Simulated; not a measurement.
**Stack of 1T-ZnBrI under H-SiSi-F chair, shifted by two thirds of the diagonal in a perpendicular field**

Wanted: the out-of-plane response of the stack of 1T-ZnBrI under H-SiSi-F chair, shifted by two thirds of the diagonal. A positive field points along +c.

Program: an electronic-structure code. Level of theory: plane-wave DFT, PBEsol-D3(BJ), built-in PAW, in the first sound run; inputs show where later runs differ. Results are calculated unless marked as measured.

This is a report of a sequence of runs, with most program output left out.

## 1. The starting structure

The cell holds 7 atoms: 1 I, 1 Zn, 1 Br, 1 F, 2 Si and 1 H. Its edges and angles: a = 3.685 Å, b = 3.685 Å, c = 49.449 Å, α = 90.0°, β = 90.0°, γ = 120.0°. Regions: layer 1: 1T-ZnBrI, 3 atoms (1 I, 1 Zn and 1 Br); layer 2: H-SiSi-F chair, 4 atoms (1 F, 2 Si and 1 H). Vacuum lies along c.

## 2. Relaxing the slab

The starting cell is a guess, so the in-plane lattice and the atoms are relaxed first, with the slab cut off from its images along the normal.

Contents of input.yaml:

```yaml
crystal:
  lattice:
    - [3.6851485, 0.0, 0.0]
    - [-1.84257425, 3.1914322177, 0.0]
    - [0.0, 0.0, 49.4491155497]
  atoms:
    - { symbol: I, position: [0.6666666667, 0.3333333333, 0.4064784532] }
    - { symbol: Zn, position: [0.0, 0.0, 0.4352091551] }
    - { symbol: Br, position: [0.3333333333, 0.6666666667, 0.4562086763] }
    - { symbol: F, position: [0.3333333333, 0.6666666667, 0.5158659617] }
    - { symbol: Si, position: [0.3333333333, 0.6666666667, 0.5498402802] }
    - { symbol: Si, position: [0.0, 0.0, 0.5648051585] }
    - { symbol: H, position: [0.0, 0.0, 0.5935215468] }
  periodic: [true, true, false]
kpoints:
  mp_grid: { grid: [12, 12, 1] }
hamiltonian:
  xc: pbesol
  dispersion: d3bj
scf:
  occupations: { method: fermi_dirac, width: 0.05 }
  convergence: { dr2_threshold: 1.0e-09 }
relax:
  f_tol: 0.004
  max_steps: 90
  cell: {}
output:
  write_potential: true
  write_density: true
  volumetric_format: npy
```

Started as:

```
$ dft run input.yaml --threads 4 --pin off --max-ram 6144MiB --backend cpu --events-out ev --progress --plain --runs-dir out
```

Run time: 3 min. Hardware: 4 threads of Arm Neoverse V1, shared host; peak memory 1.2 GiB.

Step by step:

```csv
step,energy less that of the first step (eV),largest force component (eV/Å),volume (Å³)
1,0.0000,3.9637,581.57
2,-1.1472,1.4602,590.64
3,-1.5181,0.3597,601.11
4,-1.6397,0.1478,627.52
5,-1.6439,0.0739,634.36
6,-1.6444,0.0299,633.92
7,-1.6448,0.0188,633.57
8,-1.6448,0.0036,633.66
9*,-1.6639,0.0054,633.66
10,-1.6638,0.0079,636.05
11,-1.6634,0.1635,636.25
12,-1.6638,0.0002,636.19
13*,-1.6643,0.0002,636.19
```

Relaxation steps marked * repeat the geometry before them on a plane-wave basis chosen anew for their cell, so energy and pressure can jump there. Relaxation step 11 was tried and not accepted.

The run keeps the 6 symmetry operations that it works with, so distortions that break them were not tested.

```csv
cell as run,before,after,change
a (Å),3.685,3.854,+4.6 %
b (Å),3.685,3.854,+4.6 %
```

The atoms that moved most (Å, along periodic axes as changes of fractional coordinates times the final cell, across vacuum about the mean position):

```csv
atom,dx,dy,dz,length
I1,0.000,0.000,-0.612,0.612
Zn2,0.000,0.000,-0.389,0.389
F4,0.000,0.000,0.292,0.292
H7,0.000,0.000,0.290,0.290
Si5,0.000,0.000,0.223,0.223
Si6,0.000,0.000,0.204,0.204
Br3,0.000,0.000,-0.008,0.008
```

The lattice constant a goes from 3.685 to 3.854 Å.

## 3. Single point, field 0, start network

A sawtooth potential applies the field, turning back in the middle of the vacuum. With the dipole correction the typed value is the field outside the slab. The induced dipole is small, so the SCF threshold is tight.

The cell differs from the one that the last finished run ended in (c 49.449 → 28.150 Å).

Contents of input.yaml:

```yaml
crystal:
  lattice:
    - [3.854327614, 0.0, 0.0]
    - [-1.927163807, 3.3379456283, 0.0]
    - [0.0, 0.0, 28.1504333575]
  atoms:
    - { symbol: I, position: [0.6666666667, 0.3333333333, 0.3197108864] }
    - { symbol: Zn, position: [0.0, 0.0, 0.3781001862] }
    - { symbol: Br, position: [0.3333333333, 0.6666666667, 0.428502693] }
    - { symbol: F, position: [0.3333333333, 0.6666666667, 0.5439593843] }
    - { symbol: Si, position: [0.3333333333, 0.6666666667, 0.6012034294] }
    - { symbol: Si, position: [0.0, 0.0, 0.6267919864] }
    - { symbol: H, position: [0.0, 0.0, 0.6802891136] }
kpoints:
  mp_grid: { grid: [18, 18, 1] }
  band_path:
    path: [[0, 0, 0], [0.5, 0, 0], [0.33333333, 0.33333333, 0], [0, 0, 0]]
    npoints: 16
hamiltonian:
  xc: pbesol
  dispersion: d3bj
scf:
  occupations: { method: fermi_dirac, width: 0.02585 }
  convergence: { dr2_threshold: 1.0e-10 }
efield:
  axis: 3
  dipole_correction: true
  ramp_position: 0.97
  ramp_width: 0.06
  amplitude: 0
output:
  dos: { projected: true, e_range: [-6, 5] }
  bader: true
  write_potential: true
  write_density: true
  volumetric_format: npy
  elf: true
```

The job ended after 48 s (4 threads; peak memory 0.96 GiB; 3.2 min of CPU time).

Numbers from this step:

| Quantity | Value |
| --- | --- |
| dipole along the normal | 0.1178 e·Å |
| gap along the path | 0.9340 eV |
| smallest direct gap along the path | 0.9340 eV |
| step between the vacuum levels | -1.657 eV |
| ionisation energy, upper face | 4.087 eV |
| electron affinity, upper face | 3.153 eV |
| ionisation energy, lower face | 5.744 eV |
| gap, the smaller of path and mesh | 0.9340 eV |

Running mean over a fixed 2.8 Å (it still follows the layers) of the planar mean; the ramp of the sawtooth is left out. The electron's electrostatic potential energy less the Fermi level by z:

```csv
z (Å),electron's electrostatic potential energy less the Fermi level (eV)
3.5,5.26
4.0,5.26
4.5,5.26
5.0,5.26
5.5,5.24
6.0,5.20
6.5,4.98
7.0,4.13
7.5,2.82
8.0,1.48
8.5,0.00901
9.0,-1.48
9.5,-2.91
10.0,-3.40
10.5,-4.19
11.0,-5.15
11.5,-4.92
12.0,-3.43
12.5,-1.66
13.0,0.0567
13.5,2.26
14.0,3.44
14.5,3.15
15.0,2.10
15.5,-0.245
16.0,-3.38
16.5,-5.78
17.0,-6.54
17.5,-6.42
18.0,-5.51
18.5,-3.16
19.0,-0.306
19.5,1.86
20.0,2.79
20.5,3.21
21.0,3.52
21.5,3.58
22.0,3.60
22.5,3.60
23.0,3.60
23.5,3.60
24.0,3.60
24.5,3.60
25.0,3.60
```

The density of states has structure finer than the step of the table below, so its rows give means over 0.2 eV, whole bins alone (the curve runs from -6 to 2.44 eV). Peaks (eV: height): -5.53: 7.65, -5.23: 8.98, -4.10: 19.3, -2.97: 8.53, -1.95: 7.10, -1.62: 8.10, 2.35: 7.24.

Table of density of states by energy, zero at the Fermi level of the run, which the smearing sets inside the gap; means over each step:

```csv
energy (eV),density of states (states/eV a cell)
-5.8,1.33
-5.6,3.22
-5.4,3.69
-5.2,3.58
-5.0,1.91
-4.8,0.334
-4.6,1.38
-4.4,1.68
-4.2,3.79
-4.0,7.14
-3.8,3.32
-3.6,2.79
-3.4,3.11
-3.2,3.48
-3.0,5.70
-2.8,4.25
-2.6,3.52
-2.4,3.03
-2.2,2.39
-2.0,4.72
-1.8,4.79
-1.6,5.01
-1.4,3.52
-1.2,2.71
-1.0,1.53
-0.8,1.09
-0.6,0.933
-0.4,0.0475
-0.2,0
0.0,0
0.2,0
0.4,0.00781
0.6,0.140
0.8,0.875
1.0,1.63
1.2,1.69
1.4,1.09
1.6,1.38
1.8,1.73
2.0,3.16
2.2,3.62
```

Projected DOS per atom over height of the atomic layer and energy from the Fermi level. Layers: I Zn Br F Si Si H from below.

Values in states/eV, 22 rows by 7 columns, each cell a mean:
```
0.33 0.87 0.29 0.21 1.22 0.48 0.16
0.16 0.46 0.14 0.12 0.74 0.22 0.08
0.02 0.08 0.02 0.05 0.50 0.26 0.10
0.00 0.00 0.00 0.05 0.76 0.48 0.15
0.00 0.00 0.00 0.01 0.26 0.19 0.04
0.00 0.00 0.00 0.00 0.01 0.00 0.00
0.00 0.00 0.00 0.00 0.00 0.00 0.00
0.27 0.01 0.01 0.00 0.00 0.00 0.00
1.01 0.03 0.09 0.00 0.00 0.00 0.00
1.71 0.07 0.43 0.01 0.10 0.13 0.00
2.89 0.18 1.64 0.03 0.20 0.26 0.00
1.64 0.11 1.69 0.06 0.30 0.39 0.00
0.46 0.05 1.15 0.10 0.44 0.61 0.00
0.91 0.07 1.86 0.12 0.41 0.59 0.00
1.16 0.07 2.00 0.14 0.36 0.56 0.01
0.60 0.06 1.11 0.17 0.31 0.55 0.05
0.56 0.06 0.77 0.66 0.55 1.37 0.69
0.87 0.06 0.92 0.22 0.17 0.41 0.23
0.48 0.05 0.47 0.00 0.00 0.00 0.00
0.63 0.60 0.76 0.11 0.07 0.21 0.18
0.72 1.16 1.02 0.32 0.27 0.61 0.42
0.03 0.05 0.04 0.50 0.28 0.45 0.15
```
Columns: height of the atomic layer (Å) from 9 to 19.2 (not evenly spaced); rows upwards: energy from the Fermi level (eV) from -5.96 to 2.41.

The electronic bands at the labelled points (eV, zero at the Fermi level of the run, which the smearing sets inside the gap):

```csv
point,band 23,band 24,band 25,band 26,band 27,band 28,band 29,band 30
Γ,-1.14,-1.14,-0.49,-0.49,0.45,2.14,2.68,2.68
halfway,-2.41,-1.97,-1.78,-0.87,1.04,2.32,2.62,3.65
M,-2.89,-2.48,-1.61,-1.16,0.71,1.58,1.92,3.92
halfway,-3.45,-3.04,-1.79,-1.56,2.04,2.19,2.52,4.01
K,-3.91,-3.61,-2.00,-1.59,2.41,2.47,3.46,4.19
halfway,-2.68,-2.24,-1.78,-1.30,1.76,2.84,2.91,3.67
Γ,-1.14,-1.14,-0.49,-0.49,0.45,2.14,2.68,2.68
```

Electrostatic potential energy in the ca plane at fractional y = 0.667, with atoms of Br and F and Si within 0.2 Å of it. With pseudopotentials it is smooth inside the atoms' cores, unlike the true potential.

Ten even steps from '0' (-54 eV) to '9' (5 eV), each cell a mean:
```
98888888899999999999999998888999999999999999
98778888899999999999999998888999999999999999
98888998999999999999999998889999999999999999
99999999998899999999999888889999999999999999
99999999985358999999888645789999999999999999
99999999840004899984236200379999999999999999
99999999830003899972115100278999999999999999
99999999850005999994247300479999999999999999
99999999986468999999898756789999999999999999
99999999999999999999999888889999999999999999
```
Columns run along c (16.0 Å, from fractional 0.29 to 0.86 of the cell; values clipped at the 3rd and 97th percentile), rows up along a (3.9 Å). Atoms in or near the plane, at fractional coordinates: Br at (0.43, 0.33), F at (0.54, 0.33), Si at (0.60, 0.33).

Valence density in the ca plane at fractional y = 0.667, with atoms of Br and F and Si within 0.2 Å of it. It is the smooth field of the valence electrons, not physical close to the nuclei.

Ten steps, logarithmic in the rise over the least value, from '0' (0 e/Å³) to '9' (11 e/Å³), each cell a mean:
```
22111100000000001122211100000000000000000000
22111000000000000122211100000000000000000000
21111110000000001122211100000000000000000000
11223321000011111233211000000000000000000000
12345442100134432233211000000000000000000000
12454453200368863222210000000000000000000000
12453354201379974112210000000000000000000000
12454453200268753223210000000000000000000000
12344432100124432233211000000000000000000000
11223221000001111223211000000000000000000000
```
Columns run along c (16.0 Å, from fractional 0.37 to 0.94 of the cell), rows up along a (3.9 Å). Atoms in or near the plane, at fractional coordinates: Br at (0.43, 0.33), F at (0.54, 0.33), Si at (0.60, 0.33).

ELF in the ca plane at fractional y = 0.667, with atoms of Br and F and Si within 0.2 Å of it. It is the smooth field of the valence electrons, not physical close to the nuclei.

Ten even steps from '0' (0.00) to '9' (0.88), each cell a mean:
```
00000000000000136788775211123221000000003688
00000000000000246887786311110000000000003576
00000000000000136787775211233321000000003788
00000000000000013566664212588876200244214899
00000000000000001233321125999998401588743699
00000000000000000000000037951599502798873245
00000000000000000000000038920299602886784333
00000000000000000000000037963699502798873256
00000000000000001234431115899998400478633699
00000000000000024677764212478875200133114899
```
Columns run along c (16.0 Å, from fractional 0.06 to 0.63 of the cell), rows up along a (3.9 Å). Atoms in or near the plane, at fractional coordinates: Br at (0.43, 0.33), F at (0.54, 0.33), Si at (0.60, 0.33).

The gap is 0.93 eV, with the valence edge 4.09 eV and the conduction edge 3.15 eV under the upper vacuum level. Spin-orbit coupling, left out in this run, matters for the bands of elements this heavy.

## 4. Single point, field 0.1 V/Å

input.yaml, as its differences from that of step 3:

```diff
@@ -27,8 +27,6 @@
   dipole_correction: true
-  ramp_position: 0.97
-  ramp_width: 0.06
-  amplitude: 0
+  ramp_position: 0.9293
+  ramp_width: 0.103
+  amplitude: 0.1
 output:
-  dos: { projected: true, e_range: [-6, 5] }
-  bader: true
   write_potential: true
@@ -36,2 +34 @@
   volumetric_format: npy
-  elf: true
```

Elapsed: 28 s, on 4 threads; peak memory 0.95 GiB; 1.8 min of CPU time.

The dipole is 0.179 e·Å, 0.0610 e·Å from its value without field, and the gap 1.212 eV.

## 5. Atoms held, field -0.1 V/Å

input.yaml, as its differences from that of step 4:

```diff
@@ -29,3 +29,3 @@
   ramp_width: 0.103
-  amplitude: 0.1
+  amplitude: -0.1
 output:
```

Run time: 28 s. Hardware: 4 threads; peak memory 0.94 GiB.

The dipole is 0.0567 e·Å, -0.0612 e·Å from its value without field, and the gap 0.658 eV.

## 6. Single point, field 0.5 V/Å

input.yaml, as its differences from that of step 5:

```diff
@@ -27,5 +27,5 @@
   dipole_correction: true
-  ramp_position: 0.9293
-  ramp_width: 0.103
-  amplitude: -0.1
+  ramp_position: 0.8713
+  ramp_width: 0.2191
+  amplitude: 0.5
 output:
```

Run time: 28 s. Hardware: 4 threads; peak memory 0.95 GiB; 1.8 min of CPU time.

The dipole is 0.422 e·Å, 0.304 e·Å from its value without field, and the gap 1.381 eV.

## 7. Atoms held, field -0.3 V/Å

input.yaml, as its differences from that of step 6:

```diff
@@ -27,6 +27,8 @@
   dipole_correction: true
-  ramp_position: 0.8713
-  ramp_width: 0.2191
-  amplitude: 0.5
+  ramp_position: 0.9268
+  ramp_width: 0.1081
+  amplitude: -0.3
 output:
+  dos: { projected: true, e_range: [-6, 5] }
+  bader: true
   write_potential: true
@@ -34 +36,2 @@
   volumetric_format: npy
+  elf: true
```

It took 50 s on 4 threads; peak memory 0.96 GiB.

The dipole is -0.0685 e·Å, -0.186 e·Å from its value without field, and the gap 0.145 eV.

## 8. Response, atoms held

This step: plane-wave DFT, PBEsol-D3(BJ), built-in PAW; response to a field along the normal, atoms held.

The dipoles give the slope, and the difference of two potentials shows where the field is screened.

This step gave:

```
equivalent conductor thickness p/(ε₀AE) : 8.588 Å
distance between the outer atoms        : 10.15 Å
```

Table of dipole of the cell by applied field:

```csv
applied field (V/Å),dipole of the cell (e·Å)
-0.300,-0.0685
-0.100,0.0567
0.000,0.118
0.100,0.179
0.500,0.422
```

Local field over the applied field, running mean. From the potentials at -0.1 and 0.1 V/Å; running mean over 2.5 Å. Local field over applied field against z:

z (Å), local field over applied field and a bar from the least value:
```
        5      0.995 ##############################
        6      0.957 #############################
        7      0.763 ######################
        8      0.417 ##########
        9      0.143 #
       10      0.114 
       11      0.138 #
       12      0.211 ###
       13      0.469 ############
       14      0.678 ###################
       15      0.618 #################
       16      0.368 #########
       17      0.197 ###
       18      0.181 ##
       19      0.461 ############
       20      0.752 ######################
       21      0.952 ############################
       22      0.995 ##############################
       23      1.000 ##############################
       24      1.000 ##############################
```

Electrons, planar mean, per unit field. Induced electron density against z:

z (Å), induced electron density (e/Å³ per V/Å) and a bar from the least value:
```
      4.5    0.00001 ###############
      5.0    0.00002 ###############
      5.5    0.00007 ###############
      6.0    0.00020 ################
      6.5    0.00057 ##################
      7.0    0.00147 ######################
      7.5    0.00296 ############################
      8.0    0.00335 ##############################
      8.5    0.00132 #####################
      9.0    0.00077 ###################
      9.5   -0.00022 ##############
     10.0   -0.00149 ########
     10.5   -0.00038 #############
     11.0    0.00100 ####################
     11.5    0.00058 ##################
     12.0   -0.00079 ############
     12.5   -0.00175 #######
     13.0   -0.00341 
     13.5   -0.00224 #####
     14.0   -0.00038 #############
     14.5    0.00168 #######################
     15.0    0.00212 #########################
     15.5    0.00137 #####################
     16.0   -0.00016 ##############
     16.5    0.00249 ##########################
     17.0    0.00283 ############################
     17.5   -0.00170 ########
     18.0   -0.00193 #######
     18.5   -0.00019 ##############
     19.0   -0.00209 ######
     19.5   -0.00312 #
     20.0   -0.00170 ########
     20.5   -0.00065 ############
     21.0   -0.00022 ##############
     21.5   -0.00007 ###############
     22.0   -0.00002 ###############
     22.5   -0.00001 ###############
     23.0    0.00000 ###############
     23.5    0.00000 ###############
     24.0    0.00000 ###############
```

The smaller of the gaps on the path and on the k-mesh, counted as 0 under 0.03 eV. Gap against applied field:

```csv
applied field (V/Å),gap (eV)
-0.300,0.145
-0.100,0.658
0.000,0.934
0.100,1.21
0.500,1.38
```

By hand: between -0.1 and 0.1 V/Å the dipole changes by 0.1221 e·Å, a slope of 0.6106 e·Å²/V. A perfect conductor of thickness t has p = ε₀AEt, so t = 180.95 × 0.6106 / 12.866 = 8.59 Å (e/ε₀ = 180.95 V·Å, A in Å²).

The induced dipole is that of a conductor 8.59 Å thick.

## 9. Field on, atoms free, field 0.1 V/Å

This step: plane-wave DFT, PBEsol-D3(BJ), built-in PAW.

Now the atoms may follow the field. A weak field makes forces of meV/Å to tens of meV/Å, so the force tolerance is set well below the usual one.

input.yaml, the sections that differ from step 7:

```yaml
kpoints:
  mp_grid: { grid: [12, 12, 1] }
efield:
  axis: 3
  dipole_correction: true
  ramp_position: 0.9293
  ramp_width: 0.103
  amplitude: 0.1
relax:
  f_tol: 0.001
  max_steps: 60
output:
  write_potential: true
  write_density: true
  volumetric_format: npy
# crystal, hamiltonian, scf: as in step 7
```

It took 28 s on 4 threads; peak memory 0.76 GiB; 1.8 min of CPU time.

Relaxation path:

```csv
step,energy less that of the first step (eV),largest force component (eV/Å)
1,0.0000,0.0530
2,-0.0001,0.0333
3,-0.0001,0.0109
4,-0.0001,0.0014
5,-0.0001,0.0001
```

Forces are held to the 6 operations that the run works with; a distortion that breaks them can't arise in this run.

Final coordinates:

```cif
data_structure
_symmetry_space_group_name_H-M 'P 1'
_symmetry_Int_Tables_number 1
_cell_length_a 3.8543
_cell_length_b 3.8543
_cell_length_c 28.1504
_cell_angle_alpha 90.000
_cell_angle_beta 90.000
_cell_angle_gamma 120.000
_cell_volume 362.17
loop_
_atom_site_label
_atom_site_type_symbol
_atom_site_fract_x
_atom_site_fract_y
_atom_site_fract_z
_atom_site_occupancy
I1 I 0.66667 0.33333 0.31974 1
Zn2 Zn 0.00000 0.00000 0.37830 1
Br3 Br 0.33333 0.66667 0.42851 1
F4 F 0.33333 0.66667 0.54386 1
Si5 Si 0.33333 0.66667 0.60116 1
Si6 Si 0.00000 0.00000 0.62675 1
H7 H 0.00000 0.00000 0.68023 1
```

This step gave:

```yaml
gap_on_the_k_mesh: 1.170 eV
dipole_along_the_normal: 0.1816 e·Å
```

The relaxation took 5 steps and lowered the energy by 1.4e-4 eV; the largest force on the free atoms ends at 1.2e-4 eV/Å.

The dipole is 0.182 e·Å, 0.0638 e·Å from its value without field, and the gap on the mesh 1.170 eV.

## 10. Relaxing in the field, field -0.1 V/Å

The opposite sign, again from the field-free geometry; the difference of the two cancels what relaxes without a field.

input.yaml, as its differences from that of step 9:

```diff
@@ -26,3 +26,3 @@
   ramp_width: 0.103
-  amplitude: 0.1
+  amplitude: -0.1
 relax:
```

Wall time 24 s (4 threads); peak memory 0.76 GiB; 92 s of CPU time.

Step by step:

```csv
step,energy less that of the first step (eV),largest force component (eV/Å)
1,0.0000,0.0513
2,-0.0001,0.0323
3,-0.0001,0.0106
4,-0.0001,0.0008
```

Forces are held to the 6 operations that the run works with; a distortion that breaks them can't arise in this run.

Final coordinates:

```
I Zn Br F Si H
1.0
     3.85433    0.00000    0.00000
    -1.92716    3.33795    0.00000
     0.00000    0.00000   28.15043
I Zn Br F Si H
1 1 1 1 2 1
Direct
  0.66667 0.33333 0.31966
  0.00000 0.00000 0.37788
  0.33333 0.66667 0.42847
  0.33333 0.66667 0.54407
  0.33333 0.66667 0.60126
  0.00000 0.00000 0.62685
  0.00000 0.00000 0.68037
```

This step gave:

```
dipole along the normal : 0.05388 e·Å
```

The relaxation took 4 steps and lowered the energy by 1.4e-4 eV; the largest force on the free atoms ends at 8.2e-4 eV/Å.

The dipole is 0.0539 e·Å, -0.0639 e·Å from its value without field, and the gap on the mesh 0.698 eV.

(Part 1 of 2 ends here.)

[Logs are printed without paths, hosts, clocks, repeated set-up lines and the standing remarks that a program may print on its own settings, such as how far it seeks lower states.]

[Hosts, paths, dates, database ids (printed as entryN), source tags and the programs' standing remarks are cut or masked in the printed files.]

[Maps of the electrostatic potential energy from the program leave out the sawtooth potential of an applied field or a dipole correction, so their vacuum need not be flat; planar profiles and work functions include it.]

[The density of states shown here was stored with 400 of the rows of the run's finer table, so its peaks can read low, often by over a quarter, or be missed, and its means over a window can be off by a tenth or more.]
